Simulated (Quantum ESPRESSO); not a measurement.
Worked example: self-consistent single point of SrHg2 (P6/mmm, 3 atoms in the cell) in Quantum ESPRESSO.

Method: PBEsol, GBRV 1.5 ultrasoft (PBESOL) pseudopotentials (plane waves; Quantum ESPRESSO).

```yaml
crystal:
  lattice:
    - [5.01532, 0.00000, 0.00000]
    - [-2.50766, 4.34340, 0.00000]
    - [0.00000, 0.00000, 4.01641]
  atoms:
    - { symbol: Sr, position: [0.00000, 0.00000, 0.00000] }
    - { symbol: Hg, position: [0.66667, 0.33333, 0.50000] }
    - { symbol: Hg, position: [0.33333, 0.66667, 0.50000] }
```

Reference input (self-consistent single point, DFT, PBEsol, plane waves, GBRV 1.5 ultrasoft (PBESOL) pseudopotentials): ecutwfc = 40 Ry; ecutrho = 200 Ry; occupations = smearing; smearing = fermi-dirac; degauss = 0.0073499 Ry; potentials = {Sr: sr_pbesol_v1.uspp.F.UPF, Hg: hg_pbesol_v1.uspp.F.UPF}; K_POINTS = automatic 10 10 11 0 0 0; conv_thr = 1e-11 Ry. This run's input differs from it in these lines:

```diff
@@ -16,3 +16,3 @@
  smearing = 'fermi-dirac'
- degauss = 0.0073499
+ degauss = 0.058799
 /
```

Output, abridged:

```
     Self-consistent Calculation

     iteration #  1     ecut=    40.00 Ry     beta= 0.70

     Threshold (ethr) on eigenvalues was too large:
     Diagonalizing with lowered threshold

     negative rho (up, down):  6.357E-02 0.000E+00

     total energy              =    -285.30186633 Ry
     estimated scf accuracy    <       0.09547937 Ry

     iteration #  2     ecut=    40.00 Ry     beta= 0.70

     negative rho (up, down):  6.382E-02 0.000E+00

     total energy              =    -285.32280413 Ry
     estimated scf accuracy    <       0.08688367 Ry

     iteration #  3     ecut=    40.00 Ry     beta= 0.70

     negative rho (up, down):  6.443E-02 0.000E+00

     total energy              =    -285.34072231 Ry
     estimated scf accuracy    <       0.00046432 Ry

   [... 7 blocks of this kind left out ...]

     iteration # 11     ecut=    40.00 Ry     beta= 0.70

     negative rho (up, down):  6.441E-02 0.000E+00

     total energy              =    -285.34099269 Ry
     estimated scf accuracy    <          4.5E-11 Ry

     iteration # 12     ecut=    40.00 Ry     beta= 0.70

     negative rho (up, down):  6.441E-02 0.000E+00
     End of self-consistent calculation

     the Fermi energy is     9.3588 ev

!    total energy              =    -285.34099269 Ry
     estimated scf accuracy    <          1.8E-13 Ry
     smearing contrib. (-TS)   =      -0.20901897 Ry
     internal energy E=F+TS    =    -285.13197373 Ry

     convergence has been achieved in  12 iterations

     negative rho (up, down):  6.441E-02 0.000E+00

     Forces acting on atoms (cartesian axes, Ry/au):

     atom    1 type  1   force =     0.00000000    0.00000000   -0.00000000
   [... zero for the other atoms too ...]

     Total force =     0.000000     Total SCF correction =     0.000000

     negative rho (up, down):  6.441E-02 0.000E+00
          total   stress  (Ry/bohr**3)                   (kbar)     P=       -4.48
  -0.00003368   0.00000000   0.00000000           -4.95        0.00        0.00
   0.00000000  -0.00003368   0.00000000            0.00       -4.95        0.00
   0.00000000   0.00000000  -0.00002392            0.00        0.00       -3.52

   JOB DONE.
```

The run converged in 12 iterations. Against the reference run the free energy drops by 505 meV/atom and the pressure goes from -1.66 to -0.45 GPa.

The starting cell comes from a database of computed structures (which also holds hypothetical and non-ambient phases and stackings), without a prior relaxation at this level.

Cost on one core of a shared machine: roughly 2 min.
